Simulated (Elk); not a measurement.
# Polar Kerr effect of Ni2H

Wanted: σ_xx, σ_xy and the Kerr angle of Ni2H with spin–orbit coupling.

Method: PBE; all-electron APW+lo, Dirac cores, scalar-relativistic bands with second-variational spin-orbit coupling, in Elk 11.2.3 (patched build).

Most raw output is cut from this account.

### 1. The structure

It takes space group P-3m1 (No. 164, trigonal). The conventional cell has a = 2.643 Å, b = 2.643 Å, c = 4.308 Å, α = 90.00°, β = 90.00°, γ = 120.00°. Ni has 3 H at 1.83 Å nearest. Nearest to H lie 6 Ni at 1.83 Å. Farther neighbours are not listed.

### 2. Self-consistent run

In a ferromagnet the Kerr effect comes from exchange splitting and spin–orbit coupling together. The parallel order is imposed here; no other order was tried.

In this input [001] lies along z, the axis of the moments and of the light.

Moments are seeded by fields in the spheres (the last three columns under atoms), set against the wanted direction and reduced each loop.

Contents of elk.in:

```
tasks
  0
  15
  33
  73

xctype
  20

rgkmax
  7.0

nempty
  14

swidth
  0.003

reducebf
  0.5

epsengy
  1e-05

maxscl
  100

lmaxi
  3

spinpol
  .true.

spinorb
  .true.

cmagz
  .true.

sppath
  './'

avec
  4.99454614739 0.00000000000 0.00000000000
  -2.49727307369 4.32540384401 0.00000000000
  0.00000000000 0.00000000000 8.14094014489

atoms
  2
  'Ni.in'
  2
  0.3333333333 0.6666666667 0.2330000000   0.000000 0.000000 -0.030000
  0.6666666667 0.3333333333 0.7670000000   0.000000 0.000000 -0.030000
  'H.in'
  1
  0.0000000000 0.0000000000 0.0000000000   0.000000 0.000000 0.000000

ngridk
  10 10 6

plot3d
  0 0 0
  1 0 0
  0 1 0
  0 0 1
  14 14 22
```

Run with:

```console
$ OMP_NUM_THREADS=4 elk
```

Elapsed: 7.9 min, on 4 threads of Arm Neoverse V1, shared host; peak memory 0.35 GiB; 31 min of CPU time.

Spin moment in the muffin-tin sphere by atom:

```tsv
atom	spin moment in the muffin-tin sphere (μB)
Ni1	0.234
Ni2	0.234
H3	-0.003
```

Numbers from this step:

```yaml
density_of_states_at_the_fermi_level: 4.031 states/eV/cell
moment_between_the_spheres: -0.02751 μB
magnetization: 0.4378 μB
final_state: ferromagnetic
```

After 38 cycles the largest moment stands at 0.234 μB.

Orbital moment <L> in the sphere by atom:

```tsv
atom	x (μB)	y (μB)	z (μB)	size
Ni1	0.0000	0.0000	0.0226	0.0226
Ni2	0.0000	0.0000	0.0226	0.0226
H3	0.0000	0.0000	0.0000	0.0000
```

### 3. States and momentum matrix elements on a finer mesh

Optical spectra need more k points than the density, so the states are solved once on a finer mesh in the saved potential.

Contents of elk.in:

```
tasks
  1
  120

xctype
  20

rgkmax
  7.0

nempty
  14

swidth
  0.003

reducebf
  0.5

epsengy
  1e-05

maxscl
  1

lmaxi
  3

spinpol
  .true.

spinorb
  .true.

cmagz
  .true.

sppath
  './'

avec
  4.99454614739 0.00000000000 0.00000000000
  -2.49727307369 4.32540384401 0.00000000000
  0.00000000000 0.00000000000 8.14094014489

atoms
  2
  'Ni.in'
  2
  0.3333333333 0.6666666667 0.2330000000   0.000000 0.000000 -0.000030
  0.6666666667 0.3333333333 0.7670000000   0.000000 0.000000 -0.000030
  'H.in'
  1
  0.0000000000 0.0000000000 0.0000000000   0.000000 0.000000 0.000000

ngridk
  17 17 9
```

Run with:

```console
$ OMP_NUM_THREADS=4 elk
```

Elapsed: 1.9 min, on 4 threads; peak memory 0.65 GiB; 7.5 min of CPU time.

Read from the output:

```
magnetization  : 0.4381 μB
largest moment : 0.2339 μB
```

### 4. Optics with a broadening of 0.30 eV

The broadening stands for the lifetime of the excited states; it lowers and widens the peaks.

elk.in: that of step 3 with these lines changed.

```diff
@@ -1,4 +1,4 @@
 tasks
-  1
-  120
+  121
+  122
 
@@ -14,3 +14,3 @@
 swidth
-  0.003
+  0.011
 
@@ -23,3 +23,3 @@
 maxscl
-  1
+  100
 
@@ -36,2 +36,5 @@
   .true.
+
+intraband
+  .false.
 
@@ -57 +60,10 @@
   17 17 9
+
+wplot
+  240 100 0
+  0.00000 0.30000
+
+optcomp
+  1 1
+  1 2
+  3 3
```

Run with:

```console
$ OMP_NUM_THREADS=4 elk
```

Wall time 88 s (4 threads); peak memory 0.05 GiB.

Intraband term left out, so in a metal the low energies lack the Drude part. The polar Kerr angle by photon energy; values in degrees:

```tsv
photon energy (eV)	rotation	ellipticity
0.0	0	0
0.2	-0.169	0.0101
0.4	-0.136	-0.0673
0.6	-0.0777	-0.0542
0.8	-0.0813	-0.0123
1.0	-0.123	-0.00458
1.2	-0.164	-0.0469
1.4	-0.160	-0.122
1.6	-0.0932	-0.176
1.8	-0.0114	-0.170
2.0	0.0334	-0.124
2.2	0.0428	-0.0751
2.4	0.0244	-0.0500
2.6	0.0179	-0.0528
2.8	0.0389	-0.0508
3.0	0.0589	-0.00996
3.2	0.0165	0.0343
3.4	-0.0165	-0.00679
3.6	0.0289	0.00848
3.8	-0.00883	0.0495
4.0	-0.0493	0.0350
4.2	-0.0585	0.00472
4.4	-0.0514	-0.00906
4.6	-0.0487	-0.0129
4.8	-0.0520	-0.0258
5.0	-0.0356	-0.0363
5.2	-0.0303	-0.0319
5.4	-0.0210	-0.0380
5.6	-0.0116	-0.0324
5.8	0.00338	-0.0253
6.0	-0.00838	-0.00269
6.2	-0.0126	-0.0200
6.4	0.0110	-0.00385
6.6	-0.00724	0.0228
6.8	-0.0297	0.0186
7.0	-0.0323	0.0106
7.2	-0.0349	0.0211
7.4	-0.0627	0.0185
7.6	-0.0818	-5.9e-4
7.8	-0.0844	-0.0415
8.0	-0.0516	-0.0654
```

Intraband term left out, so in a metal the low energies lack the Drude part. Optical conductivity against photon energy:

```tsv
photon energy (eV)	Re sigma xx (S/cm)	Im sigma xx (S/cm)	Re sigma xy (S/cm)	Im sigma xy (S/cm)	Re sigma zz (S/cm)	Im sigma zz (S/cm)
0.0	3759	0	160	0	4413	0
0.5	3835	31.7	10.9	61.4	4707	224
1.0	3858	8.26	30.8	32.2	4442	1105
1.5	4162	146	-7.67	67.0	3935	1275
2.0	4060	699	-34.3	10.6	3306	1346
2.5	3662	905	-11.5	1.30	2915	1031
3.0	3179	878	-5.56	-7.96	2557	818
3.5	2902	396	-2.45	0.267	2392	313
4.0	3190	-41.7	8.24	0.537	2519	-405
4.5	3603	176	4.10	6.54	3393	-742
5.0	3241	416	-0.628	6.34	3642	130
5.5	3272	-188	-0.921	4.57	3173	-125
6.0	3674	-125	0.724	0.987	3498	-430
6.5	3806	-90.9	0.484	-2.04	3769	-513
7.0	3830	2.46	4.37	1.59	4205	-460
7.5	4184	-306	10.1	4.52	4577	-281
8.0	4795	121	-0.650	14.8	4929	-39.0
```

### 5. Optics with a broadening of 0.20 eV

elk.in: that of step 4 with these lines changed.

```diff
@@ -14,3 +14,3 @@
 swidth
-  0.011
+  0.0075
```

Run with:

```console
$ OMP_NUM_THREADS=4 elk
```

Elapsed: 88 s, on 4 threads; peak memory 0.05 GiB; 5.9 min of CPU time.

Intraband term left out, so in a metal the low energies lack the Drude part. The polar Kerr angle by photon energy; values in degrees:

```tsv
photon energy (eV)	rotation	ellipticity
0.0	0	0
0.5	-0.0743	-0.117
1.0	-0.129	0.0191
1.5	-0.155	-0.204
2.0	0.0640	-0.137
2.5	0.0153	-0.0433
3.0	0.0988	-0.00934
3.5	0.0284	-0.0739
4.0	-0.0679	0.0510
4.5	-0.0478	-0.0153
5.0	-0.0299	-0.0485
5.5	-0.00647	-0.0390
6.0	-0.0115	0.0216
6.5	0.0228	0.0313
7.0	-0.0355	0.00795
7.5	-0.0770	0.0183
8.0	-0.0565	-0.0900
```

### 6. The strongest peak

The largest local extreme of the rotation above 1.5 eV, for majority spin along +z:

```tsv
broadening (eV)	energy (eV)	rotation (°)	ellipticity (°)	rotation at 1.96 eV (°)
0.30	7.72	-0.089	-0.024	0.027
0.20	7.72	-0.120	-0.024	0.056
```

### 7. Outcome

```yaml
net_spin_moment: 0.438 μB a cell
strongest_peak_above_1p5_ev: -0.089° at 7.7 eV
rotation_at_1p96_ev: 0.027°
```

In words: Above 1.5 eV the rotation peaks at 7.72 eV, with -0.089° for majority spin along +z at a broadening of 0.30 eV. The run's majority spin points along +z; the magnetisation points the other way, and the angle changes sign with it. The intraband (Drude) term is left out, which matters in a metal: most under about 1.5 eV, and higher wherever the diagonal response is small. Between 0.3 and 1.5 eV the same spectrum reaches a larger -0.17° at 1.3 eV, where it is less sure. These are independent-particle spectra on a 17×17×9 mesh, not shown converged.

[Logs and program files are shortened in this print: banners, set-up blocks, solver, clock and traceback lines can be left out without a mark of their own.]

[Logs are printed without paths, hosts, clocks, repeated set-up lines and the standing remarks that a program may print on its own settings, such as how far it seeks lower states.]

[Hosts, paths, dates, database ids (printed as entryN), source tags and the programs' standing remarks are cut or masked in the printed files.]

[Where a cell is said to come from a database of computed structures, the database is the Materials Project.]
